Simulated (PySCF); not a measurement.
Gas-phase reaction: 2 TiCl4 + O2 ⇌ 2 TiOCl2 + 2 Cl2

Energies from PySCF (xtb for GFN2), thermal terms from the rigid-rotor harmonic-oscillator model, ideal gas at 1 bar. Table values come from the NASA 1993 polynomials. After a fit of one offset per element over all species, the range-separated, M06-2X, PBE0/def2-QZVP and CCSD(T)/def2-TZVPP enthalpies, where run, lie to one side of the table for TiOCl2 (-50 kJ/mol): a fault of the table's entry, another state or a shared error of the levels is possible; this was not checked at source. S°(298 K) at PBE0/def2-TZVP differs from the NASA 1993 table for TiOCl2 (+10 J/mol/K); whether the harmonic model or the table's entry is off was not settled. † marks an energy on the PBE0/def2-TZVP geometry and frequencies; other levels use their own. MP2 freezes the core. 6-31G* has spherical d functions here. Open shells (unrestricted): O2 (multiplicity 3); the rest are closed-shell singlets. GFN2 has no spin-polarisation term. MP2 isn't extrapolated to the basis-set limit; its ΔH°(298 K) is 298.3 kJ in def2-SVP and 263.9 kJ in def2-TZVPP. The harmonic model lacks anharmonicity and excited electronic states, which grow with temperature; levels with a mode under 35 cm⁻¹ are left out. Soft modes under 120 cm⁻¹ make the harmonic entropy rough for TiCl4, TiOCl2. The table's entry may be an old estimate for TiOCl2 (not checked at source). Warning, point group unlike the PBE0 one: TiOCl2 (GFN2-xTB).

```json
[
 {"level": "table", "ΔH°(298 K), kJ": "435.2", "minus table": "-", "ΔG°(2500 K), kJ": "32.1"},
 {"level": "BLYP/def2-TZVP†", "ΔH°(298 K), kJ": "353.3", "minus table": "-81.9", "ΔG°(2500 K), kJ": "-98.7"},
 {"level": "GFN2-xTB", "ΔH°(298 K), kJ": "273.3", "minus table": "-161.9", "ΔG°(2500 K), kJ": "-107.6"},
 {"level": "HF/6-31G*", "ΔH°(298 K), kJ": "391.0", "minus table": "-44.2", "ΔG°(2500 K), kJ": "-31.5"},
 {"level": "HF/def2-TZVP†", "ΔH°(298 K), kJ": "465.4", "minus table": "30.2", "ΔG°(2500 K), kJ": "13.5"},
 {"level": "MP2/def2-TZVPP†", "ΔH°(298 K), kJ": "263.9", "minus table": "-171.3", "ΔG°(2500 K), kJ": "-188.1"},
 {"level": "r2SCAN/def2-TZVP†", "ΔH°(298 K), kJ": "436.1", "minus table": "0.9", "ΔG°(2500 K), kJ": "-15.9"},
 {"level": "LDA/def2-TZVP†", "ΔH°(298 K), kJ": "405.2", "minus table": "-30.0", "ΔG°(2500 K), kJ": "-46.8"},
 {"level": "ωB97X-V/def2-TZVP†", "ΔH°(298 K), kJ": "359.7", "minus table": "-75.5", "ΔG°(2500 K), kJ": "-92.3"}
]
```
